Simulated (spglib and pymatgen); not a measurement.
**Tb$_{2}$Al: one structure**

This cell was written in a non-standard basis with a shifted origin.

```xyz
12
Lattice="6.5749 -5.1117 9.4803 0.0000 0.0000 -9.4803 6.5749 0.0000 0.0000" Properties=species:S:1:pos:R:3 pbc="T T T"
Al     4.6172    -2.5473     4.1477
Al     8.4250    -5.1032     6.0971
Al     7.9047    -2.5473     1.3569
Al    11.7125    -5.1032     8.8879
Tb    12.9225    -5.1032     2.3599
Tb     4.4881    -2.5473     1.0843
Tb     9.6350    -5.1032     3.1447
Tb     8.5542    -5.1032     9.1605
Tb     7.7756    -2.5473     4.4204
Tb     3.4072    -2.5473    -2.3802
Tb    11.8416    -5.1032     5.8244
Tb     6.6947    -2.5473    -1.5954
```

Problem. Reduce this cell to its standard setting and name the space group.

Solution. Orthorhombic, point group mmm, Pearson symbol oP12; the primitive cell holds 12 atoms. Sites, in one of the equivalent choices of origin:

Space group Pnma (No. 62); a = 6.575 Å, b = 5.112 Å, c = 9.480 Å, α = 90.00°, β = 90.00°, γ = 90.00°

```csv
atom,site,symmetry,x,y,z
Tb,4c,.m.,0.1908,0.7500,0.0740
Tb,4c,.m.,0.4736,0.2500,0.2086
Al,4c,.m.,0.2104,0.7500,0.3972
```

Structure: Materials Project mp-1103391, relaxed with DFT. (spglib and pymatgen; tolerance 0.01 Å.)
